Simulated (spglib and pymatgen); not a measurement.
Sr2SiS4 structure problem

This cell was written in a non-standard basis with a shifted origin.

```
CELL_PARAMETERS angstrom
      0.00000     6.65954     0.00000
      6.60874     0.00000     0.00000
      9.19149     6.65954    -7.84823
ATOMIC_POSITIONS crystal
  S  0.62838 0.15259 0.29101
  S  0.57758 0.95693 0.08984
  S  0.20247 0.75713 0.71692
  S  0.08152 0.95693 0.08984
  S  0.55208 0.45219 0.61534
  S  0.43113 0.65199 0.98826
  S  0.05602 0.45219 0.61534
  S  0.00522 0.25653 0.41417
  Si 0.36365 0.72271 0.55574
  Si 0.26995 0.68641 0.14944
  Sr 0.51861 0.44004 0.40078
  Sr 0.63754 0.55047 0.78185
  Sr 0.99606 0.85865 0.92333
  Sr 0.11499 0.96908 0.30440
```

Task: Reduce this cell to its standard setting and name the space group.

Result: Monoclinic, point group 2/m, Pearson symbol mP14; the primitive cell holds 14 atoms. Sites, in one of the equivalent choices of origin:

Space group P2₁/m (No. 11); a = 6.609 Å, b = 6.660 Å, c = 8.262 Å, α = 90.00°, β = 108.22°, γ = 90.00°

```json
[
 {"atom": "Sr", "site": "2e", "symmetry": "m", "x": "0.7163", "y": "0.2500", "z": "0.0482"},
 {"atom": "Sr", "site": "2e", "symmetry": "m", "x": "0.2248", "y": "0.7500", "z": "0.4293"},
 {"atom": "Si", "site": "2e", "symmetry": "m", "x": "0.2787", "y": "0.2500", "z": "0.2032"},
 {"atom": "S", "site": "2e", "symmetry": "m", "x": "0.1136", "y": "0.2500", "z": "0.9384"},
 {"atom": "S", "site": "2e", "symmetry": "m", "x": "0.0831", "y": "0.2500", "z": "0.3643"},
 {"atom": "S", "site": "4f", "symmetry": "1", "x": "0.4896", "y": "0.0020", "z": "0.2628"}
]
```

Coordinates from mp-1104926 of the Materials Project (computed, not measured). Worked out with spglib and pymatgen to 0.01 Å.
